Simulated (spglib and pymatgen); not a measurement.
## Ir3Se8 structure problem

Ir3Se8: trigonal, a = 8.5373 Å, b = 8.5373 Å, c = 10.3856 Å, α = 90.00°, β = 90.00°, γ = 120.00°.

Question: Compute d for (3 0 -1) and (-2 1 3) and their interplanar angle.

Answer: d(3 0 -1) = 2.398 Å, d(-2 1 3) = 2.689 Å, angle between normals 135.2°; both lie in the zone [1 -7 3].

Question: Give the spacings of the planes (132) and (2 1 -2) and the angle between them.

Answer: d(132) = 1.907 Å, d(2 1 -2) = 2.461 Å, angle between normals 56.2°; both lie in the zone [-8 6 -5].

Question: Give the spacings of the planes (1 1 -1) and (013) and the angle between them.

Answer: d(1 1 -1) = 3.948 Å, d(013) = 3.135 Å, angle between normals 90.3°; both lie in the zone [4 -3 1].

The structure is the DFT-relaxed one (GGA, GGA+U or r2SCAN) of Materials Project entry mp-9888. By spglib and pymatgen, symprec 0.01 Å.
